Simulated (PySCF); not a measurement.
Gas-phase reaction: 3 In(CH3)3 + 3 C ⇌ 3 InH + 4 C3H6 (propylene)

Computed with PySCF and rigid-rotor harmonic-oscillator thermochemistry at 1 bar. † marks an energy on the PBE0/def2-TZVP geometry and frequencies. MP2 freezes the core. Open shells (unrestricted): C (multiplicity 3, electronic degeneracy 9); the rest are closed-shell singlets. Spin-orbit splitting is ignored; it lowers the true energy and changes the entropy of C. B3LYP is the form with VWN-RPA correlation. In: scalar-relativistic def2 core potential, no spin-orbit coupling. Methyl groups turn as free rotors in In(CH3)3. InH: computed as isolated molecules; such fragments, hydroxides, amides, oligomers or adducts are transient or little studied in the gas. MP2 isn't extrapolated to the basis-set limit; its ΔH°(298 K) is -1694.8 kJ in def2-SVP and -1629.2 kJ in def2-TZVPP. The harmonic model lacks anharmonicity and excited electronic states, which grow with temperature; levels with a mode under 35 cm⁻¹ are left out. Internal rotation in C3H6 (propylene) is treated as a harmonic vibration of one conformer, which makes the entropy rough. Soft modes under 120 cm⁻¹ make the harmonic entropy rough for In(CH3)3.

ΔH° and ΔS° at 298 K: B3LYP/def2-TZVP† -1788 kJ, 94 J/K; BLYP/def2-TZVP† -1837 kJ, 94 J/K; HF/def2-TZVP† -1305 kJ, 94 J/K; MP2/def2-SVP† -1695 kJ, 94 J/K.

Q: With the heat capacities included, give log10 K (1 bar) at 500, 600, 1400, 1600, 1800 K from B3LYP/def2-TZVP†, BLYP/def2-TZVP†, HF/def2-TZVP†, MP2/def2-SVP†.

A: 
```csv
T (K),B3LYP/def2-TZVP†,BLYP/def2-TZVP†,HF/def2-TZVP†,MP2/def2-SVP†
500,191.3,196.4,140.9,181.6
600,160.0,164.2,117.9,151.8
1400,69.9,71.7,51.8,66.4
1600,61.4,63.0,45.6,58.3
1800,54.8,56.2,40.7,52.1
```
